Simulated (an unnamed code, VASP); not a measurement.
## Cross-check of KSrCeSbO6 between VASP and the unnamed code

Wanted: the spread between two codes on one cell, functional and k mesh. The cell is taken from a series of runs on this material, whose earlier steps may have relaxed, scaled, displaced or heated it; both programs get it as it stands.

Method: plane waves, with VASP 6.6.1 beside it; PBE, in the unnamed code.

## (1) The structure

It takes space group F-43m (No. 216, cubic). Conventional cell: a = 8.464 Å, b = 8.464 Å, c = 8.464 Å, α = 90.00°, β = 90.00°, γ = 90.00°. K has 12 O at 2.99 Å nearest. Sr has 12 O at 2.99 Å nearest. Nearest to Ce lie 6 O at 2.22 Å. Sb has 6 O at 2.01 Å nearest. Nearest to O lie 1 Sb at 2.01 Å and 1 Ce at 2.22 Å and 2 Sr at 2.99 Å and 2 K at 2.99 Å. Farther neighbours and most contacts between anions are not listed.

As a file:

```cif
data_structure
_symmetry_space_group_name_H-M 'F-43m'
_symmetry_Int_Tables_number 216
_cell_length_a 8.4643
_cell_length_b 8.4643
_cell_length_c 8.4643
_cell_angle_alpha 90.000
_cell_angle_beta 90.000
_cell_angle_gamma 90.000
_cell_volume 606.43
loop_
_atom_site_label
_atom_site_type_symbol
_atom_site_symmetry_multiplicity
_atom_site_Wyckoff_symbol
_atom_site_fract_x
_atom_site_fract_y
_atom_site_fract_z
_atom_site_occupancy
K1 K 4 c 0.25000 0.25000 0.25000 1
Sr1 Sr 4 d 0.25000 0.25000 0.75000 1
Ce1 Ce 4 a 0.00000 0.00000 0.00000 1
Sb1 Sb 4 b 0.50000 0.00000 0.00000 1
O1 O 24 f 0.26259 0.00000 0.00000 1
```

## (2) the unnamed code: dielectric response, PBE

The unnamed code runs on its PAW soft_1 files.

The response to a field tests empty states and converges slowly with the mesh.

Contents of input.yaml:

```yaml
crystal:
  lattice:
    - [0.0, 4.23216437, 4.23216437]
    - [4.23216437, 0.0, 4.23216437]
    - [4.23216437, 4.23216437, 0.0]
  atoms:
    - { symbol: K, position: [0.75, 0.75, 0.75] }
    - { symbol: Sr, position: [0.25, 0.25, 0.25] }
    - { symbol: Ce, position: [0.0, 0.0, 0.0] }
    - { symbol: Sb, position: [0.5, 0.5, 0.5] }
    - { symbol: O, position: [0.73740685, 0.26259315, 0.26259315] }
    - { symbol: O, position: [0.26259315, 0.73740685, 0.73740685] }
    - { symbol: O, position: [0.73740685, 0.73740685, 0.26259315] }
    - { symbol: O, position: [0.26259315, 0.26259315, 0.73740685] }
    - { symbol: O, position: [0.26259315, 0.73740685, 0.26259315] }
    - { symbol: O, position: [0.73740685, 0.26259315, 0.73740685] }
kpoints:
  mp_grid: { grid: [4, 4, 4] }
hamiltonian:
  xc: pbe
  pseudopotentials: { kind: paw, paw: { folder: soft_1 } }
scf:
  occupations: { method: fixed }
dielectric: {}
```

On the command line:

```console
$ dft run input.yaml --threads 2 --pin off --max-ram 92160MiB --backend cuda --events-out ev --progress --plain --runs-dir out --devices 1 --max-vram 13GiB
```

Numbers of over 12 decimals in the logs are rounded to 6 here.

What it wrote:

```text
GPUs: using 1 of 1 available (devices: 1).
Engine: dft, x86_64-unknown-linux-gnu
Pseudopotentials: kind: paw
Pseudopotential: K, paw, valence charge 9, recommended cutoff 420 eV (normal), soft_1/K.paw
Pseudopotential: Sr, paw, valence charge 10, recommended cutoff 420 eV (normal), soft_1/Sr.paw
Pseudopotential: Ce, paw, valence charge 12, recommended cutoff 420 eV (normal), soft_1/Ce.paw
Pseudopotential: Sb, paw, valence charge 15, recommended cutoff 420 eV (normal), soft_1/Sb.paw
Pseudopotential: O, paw, valence charge 6, recommended cutoff 420 eV (normal), soft_1/O.paw
Functional definition: PBE
  parameter kappa = 0.804
  parameter beta = 0.066725
  exchange = pbe_x(kappa = kappa, mu = beta*pi^2/3)
  correlation = pbe_c(beta = beta)
device memory: the entry about to start is reckoned to put 2.6 GiB on a device that reports 50.7 GiB free (of which the cap on the GPU budget leaves the run 13.0 GiB)
GPU FFT provider: cuFFT
GPU libraries: cuBLAS 13.8.2, cuFFT 12.4.0, cuSOLVER 12.3.4
Crystal: 10 atoms, lattice volume = 151.606 Å³
Basis set: ecut = 420 eV, 2975 PW (Γ), exchange–correlation on 90×90×90 points (8 copies of the dense FFT grid, shifted against one another)
Bands: 51, of which v1, the nominal top of the filled ones, is band 41 counted from 1 (40 counted from 0)
Symmetry: 24 space group operations
k-points: 18 of 64 (irreducible under 4 space group operations, time reversal used)
Non-local potential: K, projectors of the file, l = 0: 3, l = 1: 2, l = 2: 2
Non-local potential: Sr, projectors of the file, l = 0: 3, l = 1: 2, l = 2: 2
Non-local potential: Ce, projectors of the file, l = 0: 3, l = 1: 2, l = 2: 2, l = 3: 3
Non-local potential: Sb, projectors of the file, l = 0: 2, l = 1: 2, l = 2: 2, l = 3: 1
Non-local potential: O, projectors of the file, l = 0: 2, l = 1: 2, l = 2: 1
PAW form: soft (Blöchl's): semilocal exchange-correlation on the pseudo side does not see the compensation charge
PAW one-centre angular grid: K, 110 points (default); XC on 64 Gauss nodes
PAW one-centre angular grid: Sr, 110 points (default); XC on 64 Gauss nodes
PAW one-centre angular grid: Ce, 590 points (default); XC on 64 Gauss nodes
PAW one-centre angular grid: Sb, 590 points (default); XC on 64 Gauss nodes
PAW one-centre angular grid: O, 110 points (default); XC on 64 Gauss nodes
Initial density: superposition of atomic densities (chi_scale 0.1, normalization cell, long waves kept (reshape's long-wave potential 0.01 eV rms))
Initial wavefunctions: pseudopotential atomic-orbital guess
GPU buffer pool allocated for 91125 grid points (all kernels)
GPU transforms: local potential and band sums: pruned to the plane-wave sphere, on 45×45×45
Functional: x = pbe(κ = 0.804, μ = 0.219515), c = pbe(β = 0.066725)
SCF iter   1: F=—  HF=-21561.886091 eV  |F-HF|=—  |Δ(HF+E_count)|=         —  Δρ=1.80e-1  dr2=9.86e1  ethr=3.10e-3  ⟨swp⟩=4.8  Hψ=3525  notcnv=0  defer=116
preconditioner: auto → Resta (q_TF=auto, 2.463 Å⁻¹)  ε∞=5.4  [insulator: Δε(μ)=0.000 eV  Ē_g=12.548 eV  n_scr=50 (ndim 8)  ℏωp=26.3 eV  f_vac=0.000  ε∞_Penn≈5.4]
SCF iter   2: F=—  HF=-21570.940452 eV  |F-HF|=—  |Δ(HF+E_count)|=    9.05e0  Δρ=1.49e-1  dr2=3.72e1  ethr=3.10e-3  ⟨swp⟩=6.1  Hψ=3531  notcnv=0  defer=130
SCF iter   3: F=—  HF=-21560.754964 eV  |F-HF|=—  |Δ(HF+E_count)|=    1.02e1  Δρ=8.67e-2  dr2=1.30e1  ethr=3.10e-3  ⟨swp⟩=3.9  Hψ=2315  notcnv=0  defer=101
SCF iter   4: F=—  HF=-21556.558368 eV  |F-HF|=—  |Δ(HF+E_count)|=    4.20e0  Δρ=4.42e-2  dr2=5.57e0  ethr=3.10e-3  ⟨swp⟩=4.6  Hψ=2811  notcnv=0  defer=78
SCF iter   5: F=—  HF=-21556.315777 eV  |F-HF|=—  |Δ(HF+E_count)|=   2.43e-1  Δρ=3.55e-2  dr2=3.14e0  ethr=3.10e-3  ⟨swp⟩=2.1  Hψ=1324  notcnv=0  defer=56
SCF iter   6: F=—  HF=-21556.124747 eV  |F-HF|=—  |Δ(HF+E_count)|=   1.91e-1  Δρ=1.34e-2  dr2=3.73e-1  ethr=3.10e-3  ⟨swp⟩=2.8  Hψ=1296  notcnv=0  defer=94
SCF iter   7: F=—  HF=-21556.068865 eV  |F-HF|=—  |Δ(HF+E_count)|=   5.59e-2  Δρ=7.25e-4  dr2=6.34e-4  ethr=4.55e-4  ⟨swp⟩=2.6  Hψ=1113  notcnv=0  defer=95
SCF iter   8: F=—  HF=-21556.069336 eV  |F-HF|=—  |Δ(HF+E_count)|=   4.72e-4  Δρ=1.75e-3  dr2=6.53e-3  ethr=7.73e-7  ⟨swp⟩=2.9  Hψ=1774  notcnv=0  defer=128
SCF iter   9: F=—  HF=-21556.068502 eV  |F-HF|=—  |Δ(HF+E_count)|=   8.34e-4  Δρ=2.89e-4  dr2=1.65e-4  ethr=7.73e-7  ⟨swp⟩=2.4  Hψ=1652  notcnv=0  defer=126
SCF iter  10: F=—  HF=-21556.068491 eV  |F-HF|=—  |Δ(HF+E_count)|=   1.02e-5  Δρ=6.12e-5  dr2=6.67e-6  ethr=2.01e-7  ⟨swp⟩=2.8  Hψ=1502  notcnv=0  defer=133
[...]
SCF iter  12: F=—  HF=-21556.068557 eV  |F-HF|=—  |Δ(HF+E_count)|=   2.12e-7  Δρ=1.31e-5  dr2=3.79e-7  ethr=1.75e-9  ⟨swp⟩=1.1  Hψ=898  notcnv=0  defer=55
SCF iter  13: F=—  HF=-21556.068557 eV  |F-HF|=—  |Δ(HF+E_count)|=   6.59e-8  Δρ=2.75e-6  dr2=1.53e-8  ethr=4.62e-10  ⟨swp⟩=2.0  Hψ=1526  notcnv=0  defer=55
SCF iter  14: F=—  HF=-21556.068557 eV  |F-HF|=—  |Δ(HF+E_count)|=   2.40e-9  Δρ=7.38e-7  dr2=1.08e-9  ethr=1.87e-11  ⟨swp⟩=2.4  Hψ=1609  notcnv=0  defer=55
SCF iter  15: F=-21556.068557 eV  HF=-21556.068557 eV  |F-HF|=7.28e-12  |Δ(HF+E_count)|=  1.46e-10  Δρ=9.54e-8  dr2=1.36e-11  ethr=1.00e-12  ⟨swp⟩=13.6  Hψ=4712  notcnv=0
SCF 1 converged in 15 iterations: F = -21556.068557 eV  dr2 = 1.36e-11
[...]
device memory: the entry about to start is reckoned to put 1.7 GiB (of the 1.7 GiB reckoned in all, the device holds 0.1 GiB already) on a device that reports 43.7 GiB free (of which the cap on the GPU budget leaves the run 12.9 GiB)
DFPT response loops at Γ: preconditioner auto → Resta (q_TF=auto, 2.463 Å⁻¹)  ε∞=5.6 (no band partly filled); β = 1.00, the filter's whole step (`scf.mixing.beta` (0.50) is not read by the response loops at its default; to damp them type it under 1.00, their step now; it binds the ground state too); Broyden in place of MSR1
── the response to a field inside a basis, on 4×4×4 k-points: an SCF that follows is theirs, and a resumed run solves both again ──
device memory: the entry about to start is reckoned to put 0.4 GiB on a device that reports 43.1 GiB free (of which the cap on the GPU budget leaves the run 12.9 GiB)
GPU FFT provider: cuFFT
GPU libraries: cuBLAS 13.8.2, cuFFT 12.4.0, cuSOLVER 12.3.4
Bands: 42, of which v1, the nominal top of the filled ones, is band 41 counted from 1 (40 counted from 0)
k-points: 10 of 64 (irreducible under 6 space group operations, time reversal used)
Initial density: handed on by an earlier stage of this run
Initial wavefunctions: pseudopotential atomic-orbital guess (no wavefunctions were taken with the density)
GPU buffer pool allocated for 91125 grid points (all kernels)
GPU transforms: band sums: pruned to the plane-wave sphere, on 45×45×45
Eigensolver: Dense (10 Hₖ)
SCF iter   1: F=—  HF=-21555.593241 eV  |F-HF|=—  |Δ(HF+E_count)|=         —  Δρ=5.86e-4  dr2=1.76e-4  ethr=1.00e-1
preconditioner: auto → Resta (q_TF=auto, 2.463 Å⁻¹)  ε∞=7.1  [insulator: Δε(μ)=2.010 eV  Ē_g=9.926 eV  n_scr=50 (ndim 8)  ℏωp=24.5 eV  f_vac=0.013  ε∞_Penn≈7.1]
SCF iter   2: F=—  HF=-21555.593338 eV  |F-HF|=—  |Δ(HF+E_count)|=   9.74e-5  Δρ=3.65e-4  dr2=9.12e-5  ethr=2.14e-7
SCF iter   3: F=—  HF=-21555.593410 eV  |F-HF|=—  |Δ(HF+E_count)|=   7.12e-5  Δρ=3.08e-4  dr2=2.10e-4  ethr=1.11e-7  recentre
SCF iter   4: F=—  HF=-21555.593388 eV  |F-HF|=—  |Δ(HF+E_count)|=   2.13e-5  Δρ=4.23e-5  dr2=2.94e-6  ethr=1.11e-7
SCF iter   5: F=—  HF=-21555.593390 eV  |F-HF|=—  |Δ(HF+E_count)|=   1.34e-6  Δρ=2.10e-5  dr2=8.14e-7  ethr=3.59e-9
SCF iter   6: F=-21555.593390 eV  HF=-21555.593390 eV  |F-HF|=1.31e-9  |Δ(HF+E_count)|=   2.02e-7  Δρ=5.72e-6  dr2=6.11e-8  ethr=9.93e-10
SCF 1 converged in 6 iterations: F = -21555.593390 eV  dr2 = 6.11e-8
device memory: the entry about to start is reckoned to put 0.1 GiB on a device that reports 43.1 GiB free (of which the cap on the GPU budget leaves the run 12.9 GiB)
device memory: the entry about to start is reckoned to put 2.1 GiB on a device that reports 42.9 GiB free (of which the cap on the GPU budget leaves the run 12.7 GiB)
DFPT response loops at Γ: preconditioner auto → Resta (q_TF=auto, 2.463 Å⁻¹)  ε∞=5.5 (no band partly filled); β = 1.00, the filter's whole step (`scf.mixing.beta` (0.50) is not read by the response loops at its default; to damp them type it under 1.00, their step now; it binds the ground state too); Broyden in place of MSR1
SCF converged after 15 iterations
Free energy (F): -21556.068557 eV
Harris-Foulkes:  -21556.068557 eV  (|F-HF|=7.28e-12)
Internal energy: -21556.068557 eV  (E = F + TS)
E sigma→0 (E₀):  -21556.068557 eV
Fermi energy:    7.865840 eV
--- Per-component energies (eV) ---
  E_band       = -348.346702
  E_kinetic    = 1904.849863
  E_local      = -5322.761002  (includes V_loc(G=0)·N_el)
  E_nonlocal   = 1051.231569
  E_hartree    = 1966.261276
  E_xc         = -989.174769
  E_vxc        = -1136.825280  (∫ρ·V_xc dr)
  E_paw        = -14570.808614  (= ΣΔE_a)
  E_vpaw       = -777.369171  (= ΣTr[D̂ρ^β])
  E_aug_tail   = 0.004714  (compensation charges beyond the density's cutoff)
  E_ewald      = -5595.671594
  E_smearing   = -0.000000  (= −TS)
  E_closure    = -0.000000  (closes the sum)
  Σ components = -21556.068557   (vs F -21556.068557, Δ=0.00e0)
--- Band table (eV; the first three rows and the last of 18) ---
  k-point 0: bands = [... 37 lower, 6.7820, 7.8658, 7.8658, 7.8658, 9.7887, 10.0834, 10.0834, 10.0834, ... 6 higher]
  k-point 1: bands = [... 37 lower, 6.9102, 7.6604, 7.6604, 7.6878, 9.7934, 10.0574, 10.0574, 10.1181, ... 6 higher]
  k-point 2: bands = [... 37 lower, 7.1566, 7.3938, 7.4216, 7.4216, 9.7964, 9.9758, 10.0372, 10.0372, ... 6 higher]
  k-point 17: bands = [... 37 lower, 6.7711, 6.8237, 7.4473, 7.5346, 9.8005, 10.0294, 10.0612, 10.0628, ... 6 higher]
--- Dielectric response (ions clamped): 3 representative field directions + reference, inside a basis on a mesh of 64 k-points (Σ response iterations 18) ---
  ε∞ (high-frequency dielectric tensor):
        4.711387    -0.000000    -0.000000
       -0.000000     4.711387     0.000000
       -0.000000     0.000000     4.711387
  Born effective charges Z* (e; rows j = field, columns β = displacement):
    site 0:
         1.16983   -0.00000   -0.00000
        -0.00000    1.16983    0.00000
        -0.00000    0.00000    1.16983
    site 1:
         2.60539   -0.00000   -0.00000
        -0.00000    2.60539    0.00000
        -0.00000    0.00000    2.60539
    site 2:
         5.32389    0.00000   -0.00000
        -0.00000    5.32389    0.00000
        -0.00000    0.00000    5.32389
    site 3:
         6.08202   -0.00000   -0.00000
        -0.00000    6.08202    0.00000
        -0.00000    0.00000    6.08202
    site 4:
        -4.25500   -0.00000    0.00000
         0.00000   -1.66779   -0.14700
         0.00000   -0.14700   -1.66779
    site 5:
        -4.25500   -0.00000   -0.00000
         0.00000   -1.66779    0.14700
        -0.00000    0.14700   -1.66779
    site 6:
        -1.66779    0.14700    0.00000
         0.14700   -1.66779   -0.00000
        -0.00000   -0.00000   -4.25500
    site 7:
        -1.66779   -0.14700   -0.00000
        -0.14700   -1.66779   -0.00000
        -0.00000   -0.00000   -4.25500
    site 8:
        -1.66779   -0.00000   -0.14700
        -0.00000   -4.25500   -0.00000
        -0.14700   -0.00000   -1.66779
    site 9:
        -1.66779   -0.00000    0.14700
         0.00000   -4.25500   -0.00000
         0.14700    0.00000   -1.66779
  Z* charge neutrality: 2.326e-3 e pre-enforcement
  solved inside a basis spanned on kpoints, on 4×4×4 k-points, its susceptibility summed on 8×8×8: ε∞ is read to err by 3.0e-2, Z* by 2.4e-2 e (field_mesh: kpoints solves on kpoints); Z* is corrected for what the basis lacks
```

It took 41 s on 1 × NVIDIA H100 80GB HBM3 (shared by up to 6 runs) with 2 threads of AMD EPYC 7R13 (Zen 3), shared host; peak memory 1.6 GiB.

(Part 1 of 2 ends here.)

[Lines on the potential files, build, host, timing and source positions are cut from VASP's logs without a mark.]

[Logs are printed without paths, hosts, clocks, repeated set-up lines and the standing remarks that a program may print on its own settings, such as how far it seeks lower states.]

[Hosts, paths, dates, database ids (printed as entryN), source tags and the programs' standing remarks are cut or masked in the printed files.]

[VASP runs that did not converge can be left out without a line of their own.]
